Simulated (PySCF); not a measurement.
**Worked example: entropy of an ideal gas**

SbH₂F, SMILES [F][SbH2].

Coordinates come from a PBE0-D3(BJ)/def2-TZVP optimisation. The def2 effective core potentials stand for the cores of Sb; spin–orbit coupling is left out.

PySCF with PBE0-D3(BJ)/def2-TZVP gives the harmonic wavenumbers 610, 644, 676, 846, 1945, 1951 cm⁻¹ and the rotational temperatures 4.1470, 0.3803, 0.3796 K. The molar mass is 142.77 g/mol, the symmetry number 1, the spin multiplicity 1.

Task: Work out the entropy at 298.15 K and 1 atm in the rigid-rotor, harmonic-oscillator model.

Result: 
Translation (Sackur–Tetrode at 1 atm): S = R[1.5 ln M + 2.5 ln T − 1.16487] = 170.6 J/(mol K).
Rotation: q = (√π/σ) T^1.5/√(θA θB θC) = 11800, S = R[ln q + 3/2] = 90.4 J/(mol K).
Vibration: with u = 1.4388 ν/T, each mode gives R[u/(e^u − 1) − ln(1 − e^−u)]:
```csv
ν (cm⁻¹),modes,u,S (J/(mol K))
610,1,2.94,1.81
644,1,3.11,1.59
676,1,3.26,1.41
846,1,4.08,0.72
1945,1,9.39,0.01
1951,1,9.41,0.01
```
These are all the modes. Sum 5.5 J/(mol K).
Spin: R ln 1 = 0.0 J/(mol K).
Total 266.6 J/(mol K); the program's own thermochemistry gives 266.6. Translation makes up 64 % and vibration 2 %. Anharmonicity, hindered rotation and orbital degeneracy are left out.
